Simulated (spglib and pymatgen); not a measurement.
```cif
data_Cu4Na4Se12Zr4
_chemical_formula_sum 'Na4 Zr4 Cu4 Se12'
_space_group_name_H-M_alt 'Pnma'
_space_group_IT_number 62
_space_group_name_Hall '-P 2ac 2n'
_cell_length_a 13.56133
_cell_length_b 3.84940
_cell_length_c 10.32820
_cell_angle_alpha 90.000
_cell_angle_beta 90.000
_cell_angle_gamma 90.000
loop_
_atom_site_label
_atom_site_type_symbol
_atom_site_symmetry_multiplicity
_atom_site_Wyckoff_symbol
_atom_site_fract_x
_atom_site_fract_y
_atom_site_fract_z
_atom_site_occupancy
Na1 Na 4 c 0.22846 0.25000 0.04439 1
Zr1 Zr 4 c 0.01040 0.25000 0.32180 1
Cu1 Cu 4 c 0.00810 0.75000 0.09098 1
Se1 Se 4 c 0.10371 0.25000 0.56441 1
Se2 Se 4 c 0.39571 0.25000 0.38210 1
Se3 Se 4 c 0.13783 0.75000 0.25163 1
```

Question: How many optical modes are there at Γ, of which symmetry, and which show in IR and Raman spectra?

Answer: Point group mmm, 24 atoms in the primitive cell, 72 modes. Γ = 12Ag + 6B1g + 12B2g + 6B3g + 6Au + 12B1u + 6B2u + 12B3u. Acoustic: B1u + B2u + B3u. IR active: 11B1u + 5B2u + 11B3u. Raman active: 12Ag + 6B1g + 12B2g + 6B3g. Silent: 6Au. (Labels as in phonopy's character tables, standard setting.)

Coordinates from mp-505172 of the Materials Project (computed, not measured). Analysis: spglib and pymatgen, 0.01 Å.
